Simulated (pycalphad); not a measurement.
**Effect of Fe content in Al-Cu-Fe**

CALPHAD calculation (pycalphad, COST 507 light-alloy database (1999)), 1 atm. These are 1990s assessments: newer ones move some temperatures and phases. Not assessed as a whole: an extrapolation from subsystems, which can miss ternary compounds. Amounts are mole fractions of atoms.

```tsv
alloy	liquidus (°C)	first solid	solidus (°C)	phases at 617 °C
Al-2.03Cu-9.98Fe (at.%)	1031	AL13FE4	548	AL13FE4 0.42, fcc 0.31, liquid 0.27
Al-2.03Cu-13.3Fe (at.%)	[?]	AL13FE4	548	[?]
Al-2.03Cu-19.95Fe (at.%)	1133	AL13FE4	548	AL13FE4 0.84, liquid 0.16
Al-2.03Cu-26.6Fe (at.%)	1148	AL5FE2	804	AL5FE2 0.71, AL13FE4 0.26, ALCU_DELTA 0.03
```

**Question.** Some entries are withheld; supply them.

**Answer.** 
- Al-2.03Cu-13.3Fe (at.%), liquidus (°C): 1081
- Al-2.03Cu-13.3Fe (at.%), phases at 617 °C: AL13FE4 0.56, liquid 0.29, fcc 0.16

Database names, with the compositions (at.%) that they take in these runs: AL13FE4: Al 75 Fe 24; AL5FE2: Al 71 Fe 29; ALCU_DELTA: Cu 60 Al 40.
